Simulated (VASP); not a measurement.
# A VASP study of HgPb (PBE + TS): structure first, properties next, part 2 of 2

Wanted: the relaxed cell of HgPb and its properties. The cell is invented: it takes the structure of a Materials Project entry for CaPb (space group 123 there), with some of its atoms replaced by other elements, volume scaled by an estimate. It may not be a known or stable phase. The atoms of the start are displaced at random from the sites of a P4/mmm cell.

VASP 6.6.1, plane waves and PAW; the level of theory is named at each step.

Still holding for the runs below: The k-mesh is coarse for a metal.

So far. Step 6 (Bands along the symmetry lines (PBE + TS)): There is no gap at this level. Step 7 (Density of states (PBE + TS)): The finer mesh and the other smearing move the Fermi level by -0.05 eV from the 8×8×6 run, a small shift, which tests the Fermi level alone.

## Step 8: Bands along the symmetry lines (PBE + TS + SOC)

This step: PBE with TS, spin-orbit coupling; plane waves and PAW (Pb_d, Hg); invented cell (VASP 6.6.1).

Levels along the symmetry lines show where the bands peak and cross; KPOINTS_OPT computes them in the converged potential. Spin-orbit coupling needs spinors and the noncollinear program, where each band holds one electron.

Contents of INCAR:

```
SYSTEM = HgPb
PREC = Accurate
ENCUT = 400
EDIFF = 1E-06
NELM = 100
ISMEAR = 1
SIGMA = 0.2
LREAL = .FALSE.
ALGO = Normal
GGA = PE
IVDW = 20
LNONCOLLINEAR = .TRUE.
MAGMOM = 0 0 0 0 0 0
NBANDS = 38
GGA_COMPAT = .FALSE.
LASPH = .TRUE.
LSORBIT = .TRUE.
LORBIT = 11
LWAVE = .FALSE.
LCHARG = .FALSE.
```

Contents of POSCAR:

```
HgPb
1.0
    3.5823045000      0.0000000000      0.0000000000
    0.0000000000      3.5823045000      0.0000000000
    0.0000000000      0.0000000000      4.2255040000
Pb Hg
1 1
Direct
    0.0000000000      0.0000000000      0.0000000000
    0.5000000000      0.5000000000      0.5000000000
```

Contents of KPOINTS:

```
Automatic mesh
0
Gamma
6 6 5
0 0 0
```

Contents of KPOINTS_OPT:

```
Line mode
16
Line-mode
Reciprocal
  0.00000000   0.00000000   0.00000000 GAMMA
  0.00000000   0.50000000   0.00000000 X

  0.00000000   0.50000000   0.00000000 X
  0.50000000   0.50000000   0.00000000 M

  0.50000000   0.50000000   0.00000000 M
  0.00000000   0.00000000   0.00000000 GAMMA

  0.00000000   0.00000000   0.00000000 GAMMA
  0.00000000   0.00000000   0.50000000 Z

  0.00000000   0.00000000   0.50000000 Z
  0.00000000   0.50000000   0.50000000 R

  0.00000000   0.50000000   0.50000000 R
  0.50000000   0.50000000   0.50000000 A

  0.50000000   0.50000000   0.50000000 A
  0.00000000   0.00000000   0.50000000 Z

  0.00000000   0.50000000   0.00000000 X
  0.00000000   0.50000000   0.50000000 R

  0.50000000   0.50000000   0.00000000 M
  0.50000000   0.50000000   0.50000000 A
```

PAW data sets: Pb_d and Hg (PBE family, release 64).

The run is started by

```sh
mpirun -np 1 vasp_ncl
```

Wall time 4.3 min (1 MPI rank of Intel Xeon Platinum 8488C (Sapphire Rapids), shared host); peak memory 0.28 GiB.

LASPH is on here and off in scalar runs of this session, so a comparison with those holds both changes.

Numbers from this step:

| Item | Value |
| --- | --- |
| bands | 38 |
| irreducible k-points | 30 |
| free energy (TOTEN) | -5.040 eV |
| energy at zero smearing | -5.041 eV |
| Fermi energy | 5.283 eV |
| pressure | 0.1777 GPa |

On-site spin-orbit energy by atom:

| atom | on-site spin-orbit energy (eV) |
| --- | --- |
| Pb1 | -1.14 |
| Hg2 | -0.56 |

The electronic bands at the labelled points (eV, zero at the Fermi level; # counts the bands kept in this run):

| point | #15 | #16 | #17 | #18 | #19 | #20 | #21 | #22 |
| --- | --- | --- | --- | --- | --- | --- | --- | --- |
| Γ | -0.94 | -0.94 | 1.91 | 1.91 | 2.94 | 2.94 | 6.70 | 6.70 |
| 0.47 of the way | 0.05 | 0.05 | 1.47 | 1.47 | 3.38 | 3.38 | 6.70 | 6.70 |
| X | 2.14 | 2.14 | 2.79 | 2.79 | 3.41 | 3.41 | 4.37 | 4.37 |
| 0.47 of the way | 0.21 | 0.21 | 1.31 | 1.31 | 3.12 | 3.12 | 4.57 | 4.57 |
| M | -2.58 | -2.58 | -2.28 | -2.28 | 3.27 | 3.27 | 5.38 | 5.38 |
| 0.47 of the way | -1.07 | -1.07 | 1.61 | 1.61 | 3.24 | 3.24 | 4.28 | 4.28 |
| Γ | -0.94 | -0.94 | 1.91 | 1.91 | 2.94 | 2.94 | 6.70 | 6.70 |
| 0.47 of the way | 1.61 | 1.61 | 3.02 | 3.02 | 3.64 | 3.64 | 7.28 | 7.28 |
| Z | 3.23 | 3.23 | 4.78 | 4.78 | 5.21 | 5.21 | 5.81 | 5.81 |
| 0.47 of the way | -0.22 | -0.22 | 1.38 | 1.38 | 4.70 | 4.70 | 6.91 | 6.91 |
| R | -3.29 | -3.29 | -2.94 | -2.94 | 5.11 | 5.11 | 7.95 | 7.95 |
| 0.47 of the way | -2.47 | -2.47 | -1.86 | -1.86 | 2.16 | 2.16 | 4.63 | 4.63 |
| A | -0.69 | -0.69 | 0.30 | 0.30 | 0.75 | 0.75 | 1.41 | 1.41 |
| 0.53 of the way | -0.35 | -0.35 | 1.18 | 1.18 | 1.84 | 1.84 | 3.52 | 3.52 |
| Z | 3.23 | 3.23 | 4.78 | 4.78 | 5.21 | 5.21 | 5.81 | 5.81 |
| jump to X | 2.14 | 2.14 | 2.79 | 2.79 | 3.41 | 3.41 | 4.37 | 4.37 |
| 0.53 of the way | -1.24 | -1.24 | -0.65 | -0.65 | 5.04 | 5.04 | 7.12 | 7.12 |
| R | -3.29 | -3.29 | -2.94 | -2.94 | 5.11 | 5.11 | 7.95 | 7.95 |
| jump to M | -2.58 | -2.58 | -2.28 | -2.28 | 3.27 | 3.27 | 5.38 | 5.38 |
| 0.47 of the way | -2.04 | -2.04 | -1.78 | -1.78 | 2.14 | 2.14 | 3.36 | 3.36 |
| A | -0.69 | -0.69 | 0.30 | 0.30 | 0.75 | 0.75 | 1.41 | 1.41 |

Of the projections kept (Pb, Hg), the largest for each band there, as a share of the weight inside these atoms' spheres; weight between the spheres isn't counted:

| point | #15 | #16 | #17 | #18 | #19 | #20 | #21 | #22 |
| --- | --- | --- | --- | --- | --- | --- | --- | --- |
| Γ | Pb 0.70 | Pb 0.70 | Pb 0.75 | Pb 0.75 | Pb 0.74 | Pb 0.74 | Pb 0.50 | Pb 0.50 |
| X | Pb 0.70 | Pb 0.70 | Hg 0.59 | Hg 0.59 | Pb 0.59 | Pb 0.59 | Hg 0.78 | Hg 0.78 |
| M | Pb 0.63 | Pb 0.63 | Hg 0.96 | Hg 0.96 | Pb 0.96 | Pb 0.96 | Hg 0.69 | Hg 0.69 |
| Γ | Pb 0.70 | Pb 0.70 | Pb 0.75 | Pb 0.75 | Pb 0.74 | Pb 0.74 | Pb 0.50 | Pb 0.50 |
| Z | Pb 0.85 | Pb 0.85 | Hg 0.56 | Hg 0.56 | Pb 0.89 | Pb 0.89 | Pb 0.58 | Pb 0.58 |
| R | Hg 0.96 | Hg 0.96 | Pb 0.57 | Pb 0.57 | Pb 0.97 | Pb 0.97 | Hg 0.73 | Hg 0.73 |

There is no gap at this level.

## Step 9: Volume scan with PBE + TS, volume scale 0.94

This step: PBE with TS; plane waves and PAW (Pb_d, Hg); invented cell (VASP 6.6.1).

An equation of state needs energies on both sides of the minimum, all on one mesh and cutoff.

Contents of INCAR:

```
SYSTEM = HgPb
PREC = Accurate
ENCUT = 400
EDIFF = 1E-06
NELM = 100
ISMEAR = 1
SIGMA = 0.2
LREAL = .FALSE.
ALGO = Normal
GGA = PE
IVDW = 20
LORBIT = 11
LWAVE = .FALSE.
LCHARG = .FALSE.
ISIF = 2
```

Contents of POSCAR:

```
HgPb
1.0
    3.5091757254      0.0000000000      0.0000000000
    0.0000000000      3.5091757254      0.0000000000
    0.0000000000      0.0000000000      4.1392450207
Pb Hg
1 1
Direct
    0.0000000000      0.0000000000      0.0000000000
    0.5000000000      0.5000000000      0.5000000000
```

Contents of KPOINTS:

```
Automatic mesh
0
Gamma
8 8 6
0 0 0
```

The run is started by

```sh
mpirun -np 1 vasp_std
```

Elapsed: 30 s, on 1 MPI rank; peak memory 0.17 GiB.

The scan keeps the cell's shape and the fractional positions fixed.

This step gave:

| Quantity | Value |
| --- | --- |
| SCF cycles | 13 |
| bands | 17 |
| irreducible k-points | 60 |
| free energy (TOTEN) | -4.246 eV |
| energy at zero smearing | -4.247 eV |
| Fermi energy | 5.943 eV |
| pressure | 3.262 GPa |

The pressure here is 3.26 GPa.

## Step 10: Volume scan with PBE + TS, volume scale 0.96

INCAR is that of step 9.

Contents of POSCAR:

```
HgPb
1.0
    3.5338890447      0.0000000000      0.0000000000
    0.0000000000      3.5338890447      0.0000000000
    0.0000000000      0.0000000000      4.1683955940
Pb Hg
1 1
Direct
    0.0000000000      0.0000000000      0.0000000000
    0.5000000000      0.5000000000      0.5000000000
```

KPOINTS is that of step 9.

The run is started by

```sh
mpirun -np 1 vasp_std
```

Elapsed: 43 s, on 1 MPI rank; peak memory 0.17 GiB.

Numbers from this step:

| Item | Value |
| --- | --- |
| free energy (TOTEN) | -4.265 eV |
| energy at zero smearing | -4.266 eV |
| Fermi energy | 5.729 eV |
| pressure | 2.042 GPa |

The pressure falls from 3.26 to 2.04 GPa.

The run ends at a pressure of 2.04 GPa.

## Step 11: Volume scan with PBE + TS, volume scale 0.98

INCAR is that of step 10.

Contents of POSCAR:

```
HgPb
1.0
    3.5582614635      0.0000000000      0.0000000000
    0.0000000000      3.5582614635      0.0000000000
    0.0000000000      0.0000000000      4.1971440583
Pb Hg
1 1
Direct
    0.0000000000      0.0000000000      0.0000000000
    0.5000000000      0.5000000000      0.5000000000
```

KPOINTS is that of step 10.

The run is started by

```sh
mpirun -np 1 vasp_std
```

It took 34 s on 1 MPI rank; peak memory 0.17 GiB.

The pressure falls from 2.04 to 0.98 GPa.

The run ends at a pressure of 0.98 GPa.

## Step 12: Volume scan with PBE + TS, volume scale 1

INCAR is that of step 11.

Contents of POSCAR:

```
HgPb
1.0
    3.5823045000      0.0000000000      0.0000000000
    0.0000000000      3.5823045000      0.0000000000
    0.0000000000      0.0000000000      4.2255040000
Pb Hg
1 1
Direct
    0.0000000000      0.0000000000      0.0000000000
    0.5000000000      0.5000000000      0.5000000000
```

KPOINTS is that of step 11.

The run is started by

```sh
mpirun -np 1 vasp_std
```

It took 39 s on 1 MPI rank; peak memory 0.17 GiB.

The pressure falls from 0.98 to 0.04 GPa.

The run ends at a pressure of 0.04 GPa.

## Step 13: Volume scan with PBE + TS, volume scale 1.02

INCAR is that of step 12.

Contents of POSCAR:

```
HgPb
1.0
    3.6060290623      0.0000000000      0.0000000000
    0.0000000000      3.6060290623      0.0000000000
    0.0000000000      0.0000000000      4.2534882857
Pb Hg
1 1
Direct
    0.0000000000      0.0000000000      0.0000000000
    0.5000000000      0.5000000000      0.5000000000
```

KPOINTS is that of step 12.

The run is started by

```sh
mpirun -np 1 vasp_std
```

The job ended after 41 s (1 MPI rank; peak memory 0.17 GiB).

The pressure falls from 0.04 to -0.77 GPa.

The run ends at a pressure of -0.77 GPa.

## Step 14: Volume scan with PBE + TS, volume scale 1.04

INCAR is that of step 13.

Contents of POSCAR:

```
HgPb
1.0
    3.6294454915      0.0000000000      0.0000000000
    0.0000000000      3.6294454915      0.0000000000
    0.0000000000      0.0000000000      4.2811091135
Pb Hg
1 1
Direct
    0.0000000000      0.0000000000      0.0000000000
    0.5000000000      0.5000000000      0.5000000000
```

KPOINTS is that of step 13.

The run is started by

```sh
mpirun -np 1 vasp_std
```

Elapsed: 45 s, on 1 MPI rank; peak memory 0.17 GiB.

The pressure falls from -0.77 to -1.49 GPa.

The run ends at a pressure of -1.49 GPa.

## Step 15: Volume scan with PBE + TS, volume scale 1.06

A prediction first. A least-squares parabola for the 6 pressures of evenly scaled cells so far, P = 0.04 -43.9 t +131 t² GPa with t = ln(V/V₁) and V₁ the volume at scale 1, gives -2.08 GPa at t = +0.0583.

INCAR is that of step 14.

Contents of POSCAR:

```
HgPb
1.0
    3.6525636020      0.0000000000      0.0000000000
    0.0000000000      3.6525636020      0.0000000000
    0.0000000000      0.0000000000      4.3083780596
Pb Hg
1 1
Direct
    0.0000000000      0.0000000000      0.0000000000
    0.5000000000      0.5000000000      0.5000000000
```

KPOINTS is that of step 14.

The run is started by

```sh
mpirun -np 1 vasp_std
```

Run time: 38 s. Hardware: 1 MPI rank; peak memory 0.17 GiB.

The pressure falls from -1.49 to -2.11 GPa. The parabola predicted -2.08 GPa, +0.03 GPa off.

## Step 16: Comparing the runs

Times are for 1 MPI rank of Intel Xeon Platinum 8488C (Sapphire Rapids), shared host. Results by setting:

| no. | volume scale | energy above the lowest point (meV/atom) | pressure (GPa) | time | memory (GiB) |
| --- | --- | --- | --- | --- | --- |
| 1 | 0.94 | 17.13 | 3.262 | 30 s | 0.17 |
| 2 | 0.96 | 7.69 | 2.042 | 43 s | 0.17 |
| 3 | 0.98 | 2.15 | 0.9757 | 34 s | 0.17 |
| 4 | 1 | 0 | 0.04076 | 39 s | 0.17 |
| 5 | 1.02 | 0.82 | -0.7731 | 41 s | 0.17 |
| 6 | 1.04 | 4.24 | -1.490 | 45 s | 0.17 |
| 7 | 1.06 | 9.9 | -2.109 | 38 s | 0.17 |

## Step 17: Fit for PBE + TS

This step: Birch-Murnaghan fit, PBE with TS; plane waves and PAW; invented cell (VASP 6.6.1).

Derived from the runs above.

This step gave:

| Item | Value |
| --- | --- |
| pressure derivative of the bulk modulus | 5.835 |
| r.m.s. error of the fit | 2.10e-6 eV/atom |
| minimum inside the sampled range | yes |
| bulk modulus | 42.77 GPa |
| equilibrium volume of the fit | 27.22 Å³/atom |

The energy above the fitted minimum by volume:

| volume (Å³/atom) | energy above the fitted minimum (eV/atom) |
| --- | --- |
| 25.49 | 0.0172 |
| 26.03 | 0.00775 |
| 26.57 | 0.00221 |
| 27.11 | 6.0e-5 |
| 27.66 | 8.8e-4 |
| 28.20 | 0.00430 |
| 28.74 | 0.00996 |

The fit over cells of fixed shape and fractional positions puts the volume +0.41 % from the relaxed one.

## Step 18: Outcome

| Quantity | Value |
| --- | --- |
| relaxed volume | 27.11 Å³/atom |
| relaxed conventional cell a, b, c | 3.582, 3.582, 4.226 Å |
| space group after relaxing, within 0.02 Å (lengths above averaged to it) | P4/mmm (No. 123) |
| band gap | none, a metal |
| DOS at the Fermi level | 0.997 states/eV/cell |
| band gap (PBE + TS + SOC) | none, a metal |
| bulk modulus from the fit | 42.8 GPa |
| volume from the fit | 27.2 Å³/atom |

**Reading.** With PBE + TS, HgPb relaxes to 27.11 Å³/atom in space group P4/mmm, comes out as a metal and has a bulk modulus of 42.8 GPa at fixed shape and positions, an upper bound. Bands along the symmetry lines (PBE + TS): Of the bands kept, 2 cross the Fermi level on this path. Bands along the symmetry lines (PBE + TS + SOC): Of the bands kept, 4 cross the Fermi level on this path (spinor bands, one electron each). LASPH was switched on together with spin-orbit coupling, so shifts put down to the coupling hold both changes, and that of the mesh where it differs. The k-sampling is coarse for a metal, so the Fermi level, pressures and the shape of the cell carry errors. No search among competing phases was made. All values are for a static lattice at zero temperature.

[Lines on the potential files, build, host, timing and source positions are cut from VASP's logs without a mark.]

[Logs are printed without paths, hosts, clocks, repeated set-up lines and the standing remarks that a program may print on its own settings, such as how far it seeks lower states.]

[Hosts, paths, dates, database ids (printed as entryN), source tags and the programs' standing remarks are cut or masked in the printed files.]

[A measured line is paired with the nearest computed mode of its activity, which favours agreement.]

[In band tables of VASP the shares of atoms and orbitals are scaled to a sum of 1 inside the atoms' spheres.]
